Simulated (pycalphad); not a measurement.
## Phase fractions of Cr-15.82Cu (at.%)

Computed with pycalphad from the COST 507 light-alloy database (1999), at 1 atm. The data set is of 1999 and partly superseded. Amounts are mole fractions of atoms. Kinetics are ignored, which matters at the lower temperatures.

```tsv
T (K)	LIQUID	BCC_A2	FCC_A1
2030	1.000	-	-
1950	0.625	0.375	-
1870	0.355	0.645	-
1790	0.230	0.770	-
1710	0.182	0.818	-
1630	0.171	0.829	-
1550	0.167	0.833	-
1470	0.164	0.836	-
1390	0.162	0.838	-
1310	-	0.841	0.159
1230	-	0.841	0.159
1150	-	0.842	0.158
1070	-	0.842	0.158
990	-	0.842	0.158
910	-	0.842	0.158
830	-	0.842	0.158
750	-	0.842	0.158
670	-	0.842	0.158
590	-	0.842	0.158
510	-	0.842	0.158
```

FCC_A1 is fcc; BCC_A2 is bcc.
